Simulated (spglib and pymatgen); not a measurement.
Simulated powder pattern, Cu Kα, λ = 1.54184 Å (kinematic, ideal powder, no thermal factors, no anomalous dispersion; the 14 strongest lines at most, above 1 %, up to 2θ = 90°):

```json
[
 {"2θ (°)": "14.38", "I/Imax (%)": "38"},
 {"2θ (°)": "19.95", "I/Imax (%)": "37"},
 {"2θ (°)": "24.97", "I/Imax (%)": "79"},
 {"2θ (°)": "25.08", "I/Imax (%)": "39"},
 {"2θ (°)": "28.30", "I/Imax (%)": "43"},
 {"2θ (°)": "31.72", "I/Imax (%)": "53"},
 {"2θ (°)": "32.09", "I/Imax (%)": "99"},
 {"2θ (°)": "32.14", "I/Imax (%)": "42"},
 {"2θ (°)": "32.61", "I/Imax (%)": "100"},
 {"2θ (°)": "32.76", "I/Imax (%)": "49"},
 {"2θ (°)": "40.54", "I/Imax (%)": "42"},
 {"2θ (°)": "41.39", "I/Imax (%)": "34"},
 {"2θ (°)": "51.24", "I/Imax (%)": "54"},
 {"2θ (°)": "51.47", "I/Imax (%)": "26"}
]
```

Problem. Pick the candidate that matches the pattern.
A. RbCrSe2, R3m, hexagonal axes (No. 160), a = b = 3.8547 Å, c = 23.2329 Å, α = β = 90.00°, γ = 120.00°
B. RbCr5Se8, C2/m (No. 12), a = 18.9700 Å, b = 3.6841 Å, c = 9.1480 Å, α = γ = 90.00°, β = 104.96°
C. RbCrCl3, C2/m (No. 12), a = 12.3787 Å, b = 7.1013 Å, c = 6.3126 Å, α = γ = 90.00°, β = 92.28°
D. Rb2TcCl6, Fm-3m (No. 225), a = b = c = 10.0136 Å, α = β = γ = 90.00°

Solution. C, RbCrCl3, C2/m (No. 12), a = 12.3787 Å, b = 7.1013 Å, c = 6.3126 Å, α = γ = 90.00°, β = 92.28°

Other candidates: RbCr5Se8, DFT-relaxed, Materials Project mp-28818; RbCrSe2, DFT-relaxed, Materials Project mp-1206603; Rb2TcCl6, DFT-relaxed, Materials Project mp-1209302.

Coordinates from mp-568887 of the Materials Project (computed, not measured). (spglib and pymatgen; tolerance 0.01 Å.)
